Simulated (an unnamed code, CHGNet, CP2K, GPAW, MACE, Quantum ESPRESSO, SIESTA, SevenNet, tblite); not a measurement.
# SIESTA runs on NaH9C4O7 (P-1) (84 atoms), part 2 of 2

Wanted: SIESTA inputs and outputs for NaH9C4O7 (P-1) (84 atoms), checked against a plane-wave reference.

Program: SIESTA 5.4.2; the method stands at each step. Banners, paths, timers and routine set-up lines are dropped from the logs unmarked, and long logs keep their key lines alone; longer cuts are marked. The potentials were converted by us to PSML.

So far. Step 2 (PBE, DZP, shift 0.01 Ry, mesh 500 Ry): Forces lie 32 % from the reference's. Step 3 (PBE, SZ, shift 0.01 Ry, mesh 500 Ry): Against the first run (32 %), the force difference from the reference is 267 %, with 232 basis functions against 788: the smaller basis costs accuracy.

### Step 4. PBE, DZP, shift 0.01 Ry, mesh 150 Ry

Method: Kohn-Sham DFT, PBE, PseudoDojo 0.4.1 norm-conserving pseudopotentials (converted to PSML), numerical atomic orbitals (DZP), diagonalisation.

Input file input.fdf:

```
SystemLabel cell
NumberOfAtoms 84
NumberOfSpecies 4
%block ChemicalSpeciesLabel
  1 11 Na
  2 1 H
  3 6 C
  4 8 O
%endblock ChemicalSpeciesLabel
LatticeConstant 1.0 Ang
%block LatticeVectors
  11.91200 0.00000 0.00000
  -1.13193 6.29098 0.00000
  -0.30376 -2.84790 10.85864
%endblock LatticeVectors
PAO.BasisSize DZP
PAO.EnergyShift 0.01 Ry
XC.Functional GGA
XC.Authors PBE
MeshCutoff 150 Ry
%block kgrid_Monkhorst_Pack
  1 0 0 0.0
  0 1 0 0.0
  0 0 1 0.0
%endblock kgrid_Monkhorst_Pack
SolutionMethod diagon
OccupationFunction FD
ElectronicTemperature 580 K
SCF.Mixer.Method Pulay
SCF.Mixer.Weight 0.15
SCF.Mixer.History 8
SCF.Mix Hamiltonian
MaxSCFIterations 300
SCF.DM.Tolerance 1e-04
SCF.H.Tolerance 1.0e-3 eV
WriteForces T
Write.HirshfeldPop T
Write.VoronoiPop T
Write.DM F
Write.H F
XML.Write F
AtomicCoordinatesFormat Fractional
%block AtomicCoordinatesAndAtomicSpecies
[... 84 atom lines left out: the same atoms as in the first run ...]
%endblock AtomicCoordinatesAndAtomicSpecies
```

Command:

```
$ OMP_NUM_THREADS=1 siesta < input.fdf > output.txt
```

Log:

```text
Version         : 5.4.2
reinit: System Name:
reinit: System Label: cell
initatom: Reading input for the pseudopotentials and atomic orbitals ----------
Species number:   1 Atomic number:   11 Label: Na
Species number:   2 Atomic number:    1 Label: H
Species number:   3 Atomic number:    6 Label: C
Species number:   4 Atomic number:    8 Label: O
Ground state valence configuration (from tables):   3s01  3p00  3d00  4f00
Ground state valence configuration (from tables):   1s01  2p00  3d00  4f00
Ground state valence configuration (from tables):   2s02  2p02  3d00  4f00
Ground state valence configuration (from tables):   2s02  2p04  3d00  4f00
---- Processing specs for species: Na
GGA--PBE XC_GGA_X_PBE--XC_GGA_C_PBE pb
[... lines left out ...]
stepf: Fermi-Dirac step function
        iscf     Eharris(eV)        E_KS(eV)     FreeEng(eV)     dDmax    Ef(eV) dHmax(eV)
[... lines left out ...]
SCF Convergence by DM+H criterion
[... lines left out ...]
SCF cycle converged after 13 iterations
[... lines left out ...]
   Max    8.736159
[... lines left out ...]
   Max    8.736159    constrained
Stress tensor Voigt[x,y,z,yz,xz,xy] (kbar):      -62.14       -2.94      -78.23        2.73       -9.54        2.26
[... lines left out ...]
siesta: FreeEng =    -20763.545559
[... lines left out ...]
siesta:         Corr. =    -346.448882
siesta:   Exch.-corr. =   -5215.991558
siesta:  Ion-electron =  -30231.010397
siesta:       Ion-ion =   -7831.738773
siesta:         Total =  -20763.545559
siesta:         Fermi =      -5.598562
siesta: Stress tensor (static) (eV/Ang**3):
siesta:    -0.038787    0.001411   -0.005956
siesta:     0.001411   -0.001837    0.001702
siesta:    -0.005956    0.001702   -0.048826
siesta: Cell volume =        813.726434 Ang**3
siesta: Pressure (static):
siesta:                Solid            Molecule  Units
siesta:           0.00032475          0.00115542  Ry/Bohr**3
siesta:           0.02981674          0.10608559  eV/Ang**3
siesta:          47.77167723        169.96785214  kBar
    Orbital volume contribution        =          25.710542 eV
    (Free)E + p_basis*V_orbitals       =      -20737.835016 eV
    (Free)Eharris+ p_basis*V_orbitals  =      -20737.835017 eV
Hirshfeld Atomic Populations:
Atom #   charge [q] valence [e]  Species
     1     0.208933    8.791067  Na
     2     0.209066    8.790934  Na
     3     0.061074    0.938926  H
     4     0.068059    0.931941  H
     5     0.031446    0.968554  H
[...]
21     0.175972    3.824028  C
    22     0.176126    3.823874  C
    23    -0.023895    4.023895  C
[...]
29    -0.165128    6.165128  O
    30    -0.165325    6.165325  O
    31    -0.113941    6.113941  O
[...]
43     0.211089    8.788911  Na
[...]
--------------------
 Total     0.000046
Voronoi Atomic Populations:
Atom #   charge [q] valence [e]  Species
[...]
43     0.156106    8.843894  Na
    44     0.153554    8.846446  Na
[...]
61     0.107705    0.892295  H
    62     0.091404    0.908596  H
[...]
69     0.186986    3.813014  C
    70     0.179963    3.820037  C
[...]
83    -0.165452    6.165452  O
    84    -0.167849    6.167849  O
--------------------
 Total     0.000032
```

Compared with the plane-wave run:

```
r.m.s. force component                           : 1.355 eV/Å
r.m.s. difference of force components            : 366.2 meV/Å
longest difference of force vectors              : 1811 meV/Å
force difference over r.m.s. force               : 32.36 %
slope of forces against the reference's          : 1.165
correlation of force components                  : 0.9726
gap (highest filled to lowest empty level) : 2.944 eV
gap difference                                   : 0.0356 eV
pressure                                         : 4.777 GPa
pressure difference                              : 1.516 GPa
energy less the same-level run's                 : 1.043 meV/atom
r.m.s. force difference from the same-level run  : 30.48 meV/Å
```

This is a coarse setting, run to see what it loses.

Against the first run (32 %), the force difference from the reference is 32 %: the change moves forces by 30 meV/Å r.m.s., so most of the difference comes from elsewhere.

The forces add up to 0.62 eV/Å instead of zero, usually a sign of too coarse a grid.

### Step 5. PBE, DZP, shift 0.02 Ry, mesh 500 Ry

Method: Kohn-Sham DFT, PBE, PseudoDojo 0.4.1 norm-conserving pseudopotentials (converted to PSML), numerical atomic orbitals (DZP), diagonalisation.

Edit input.fdf of step 4 so:

```diff
@@ -16,6 +16,6 @@
 PAO.BasisSize DZP
-PAO.EnergyShift 0.01 Ry
+PAO.EnergyShift 0.02 Ry
 XC.Functional GGA
 XC.Authors PBE
-MeshCutoff 150 Ry
+MeshCutoff 500 Ry
 %block kgrid_Monkhorst_Pack
```

Command:

```
$ OMP_NUM_THREADS=1 mpirun -np 2 siesta < input.fdf > output.txt
```

Log:

```text
Version         : 5.4.2
reinit: System Name:
reinit: System Label: cell
initatom: Reading input for the pseudopotentials and atomic orbitals ----------
Species number:   1 Atomic number:   11 Label: Na
Species number:   2 Atomic number:    1 Label: H
Species number:   3 Atomic number:    6 Label: C
Species number:   4 Atomic number:    8 Label: O
Ground state valence configuration (from tables):   3s01  3p00  3d00  4f00
Ground state valence configuration (from tables):   1s01  2p00  3d00  4f00
[... lines left out ...]
        iscf     Eharris(eV)        E_KS(eV)     FreeEng(eV)     dDmax    Ef(eV) dHmax(eV)
[... lines left out ...]
SCF Convergence by DM+H criterion
[... lines left out ...]
SCF cycle converged after 13 iterations
[... lines left out ...]
   Max    8.438009
[... lines left out ...]
   Max    8.438009    constrained
Stress tensor Voigt[x,y,z,yz,xz,xy] (kbar):      -29.04       27.83      -39.36        0.39       -7.77        2.66
[... lines left out ...]
siesta: FreeEng =    -20754.936984
[... lines left out ...]
siesta:         Fermi =      -5.181651
[... lines left out ...]
siesta:           0.00844187          0.08167631  eV/Ang**3
siesta:          13.52536469        130.85988225  kBar
    Orbital volume contribution        =          19.070992 eV
    (Free)E + p_basis*V_orbitals       =      -20735.865992 eV
    (Free)Eharris+ p_basis*V_orbitals  =      -20735.865992 eV
Hirshfeld Atomic Populations:
Atom #   charge [q] valence [e]  Species
     1     0.168921    8.831079  Na
     2     0.169181    8.830819  Na
     3     0.036316    0.963684  H
     4     0.043469    0.956531  H
     5     0.020239    0.979761  H
[...]
21     0.165666    3.834334  C
    22     0.167359    3.832641  C
    23    -0.011825    4.011825  C
[...]
29    -0.149092    6.149092  O
    30    -0.149338    6.149338  O
    31    -0.093799    6.093799  O
[...]
43     0.171272    8.828728  Na
[...]
--------------------
 Total     0.000011
Voronoi Atomic Populations:
Atom #   charge [q] valence [e]  Species
[...]
43     0.145742    8.854258  Na
    44     0.143293    8.856707  Na
[...]
61     0.070297    0.929703  H
    62     0.056058    0.943942  H
[...]
69     0.190868    3.809132  C
    70     0.185235    3.814765  C
[...]
83    -0.114362    6.114362  O
    84    -0.118579    6.118579  O
--------------------
 Total     0.000012
```

Numbers from this run, and their distance from the reference:

```
r.m.s. force component                           : 1.307 eV/Å
r.m.s. difference of force components            : 303.3 meV/Å
longest difference of force vectors              : 1516 meV/Å
force difference over r.m.s. force               : 26.8 %
slope of forces against the reference's          : 1.131
correlation of force components                  : 0.9794
gap (highest filled to lowest empty level) : 2.948 eV
gap difference                                   : 0.0395 eV
pressure                                         : 1.353 GPa
pressure difference                              : -1.909 GPa
```

This run lies far from the reference in forces at the same functional.

Against the first run (32 %), the force difference from the reference is 27 %: tighter orbitals come nearer here, likely by a cancellation of errors.

### Step 6. The ladder

Differences are against the plane-wave reference, forces as r.m.s. over components; share is that over the reference's r.m.s. force, slope the least-squares factor from reference forces to these. Total energies of different programs have different zeros and aren't compared.

```
                                                 run  Δ force, r.m.s. (meV/Å)  share (%)  slope  Δ pressure (GPa)  Δ gap (eV)  cores
                                           reference                        -          -      -                 -           -      2
         SIESTA PBE, DZP, shift 0.01 Ry, mesh 500 Ry                      365       32.2  1.162              1.48      0.0346      2
 SIESTA PBE, SZ, shift 0.01 Ry, mesh 500 Ry (coarse)                     3025        267  1.884              20.8       -1.75      1
SIESTA PBE, DZP, shift 0.01 Ry, mesh 150 Ry (coarse)                      366       32.4  1.165              1.52      0.0356      1
         SIESTA PBE, DZP, shift 0.02 Ry, mesh 500 Ry                      303       26.8  1.131             -1.91      0.0395      2
```

Rows marked coarse were listed beforehand as settings not expected to be converged; some can still land near the reference.

Within one program, basis, potentials and functional, energies share a zero. Each run against its twin at the usual cutoff or grid and solver:

```
                                        run                             twin  Δ energy (meV/atom)  Δ force, r.m.s. (meV/Å)
SIESTA PBE, DZP, shift 0.01 Ry, mesh 150 Ry  DZP, shift 0.01 Ry, mesh 500 Ry                 1.04                     30.5
```

### Step 7. Results

| Quantity | Value |
| --- | --- |
| nearest in forces | SIESTA PBE, DZP, shift 0.02 Ry, mesh 500 Ry, 27 % |

The PBE runs in local orbitals, coarse settings apart, differ by 27 % (SIESTA PBE, DZP, shift 0.02 Ry, mesh 500 Ry) to 32 % (SIESTA PBE, DZP, shift 0.01 Ry, mesh 500 Ry); basis, grid and potentials can all enter. Runs with settings chosen to be coarse differ by 32 % (SIESTA PBE, DZP, shift 0.01 Ry, mesh 150 Ry) to 267 % (SIESTA PBE, SZ, shift 0.01 Ry, mesh 500 Ry), their programs' other errors included. SIESTA PBE, DZP, shift 0.01 Ry, mesh 150 Ry: its pressure misses by +1.5 GPa. SIESTA PBE, DZP, shift 0.01 Ry, mesh 150 Ry stiffens the forces by a factor of 1.16 while following their directions (correlation 0.973). At the same functional, gaps differ from the reference's 2.91 eV by between -1.75 and +0.04 eV. These are spacings on the run's k-points, which needn't hold the band edges. In pressure, SIESTA PBE, SZ, shift 0.01 Ry, mesh 500 Ry misses by +20.8 GPa, at the same functional. With short bonds to hydrogen, sets of potentials differ among themselves by several per cent in forces even at converged cutoffs, so the reference isn't exact here either. The reference's pressure holds the uncorrected Pulay stress of its 60 Ry basis, so small pressure differences, and their order, may be the reference's own error. The reference's stress is far from hydrostatic: its diagonal is 4.0, 1.3, 4.5 GPa, compression counted positive. The reference's PBE has no dispersion term, which matters for the binding between molecules or layers. The published positions, changed by the recipe (random displacements or longer bonds to H), lie far from the minimum at this level of theory. The reference's pressure of 3.3 GPa belongs to a cell and atoms that aren't relaxed at this level. The electronic-structure runs sample only Γ, in a cell whose shortest periodic width is 6 Å.

[Also dropped from logs without a mark: logging warnings of Python, and SIESTA's first energy breakdown and zero terms.]

[Logs are printed without paths, hosts, clocks, repeated set-up lines and the standing remarks that a program may print on its own settings, such as how far it seeks lower states.]

[Hosts, paths, dates, database ids (printed as entryN), source tags and the programs' standing remarks are cut or masked in the printed files.]

[This study's Quantum ESPRESSO runs used version 7.5.]
